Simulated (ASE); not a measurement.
Li (bcc), cell Li54, started from the crystal [in the run: it stayed crystalline; mean temperature 414 K (target 420 K); density 0.54 g/cm³]. 

### Question
Sketch as numbers the mass-weighted velocity spectrum (vibrational or phonon density of states, unit area over THz) that the machine-learned potential CHGNet 0.3.0 run with ASE gives.

### Answer

| f (THz) | total |
|---|---|
| 0.4 | 0.002 |
| 1.3 | 0.020 |
| 2.2 | 0.050 |
| 3.1 | 0.085 |
| 4.0 | 0.18 |
| 4.9 | 0.15 |
| 5.8 | 0.12 |
| 6.6 | 0.15 |
| 7.5 | 0.16 |
| 8.4 | 0.10 |
| 9.3 | 0.048 |
| 10.2 | 0.017 |
| 11.1 | 0.011 |
| 12.0 | 0.007 |
| 12.9 | 0.004 |
| 13.8 | 0.002 |
Each row is the mean over a bin 0.9 THz wide; the run resolves 0.9 THz. So small a cell holds few wavevectors, so the spectrum is spikier than the bulk's.
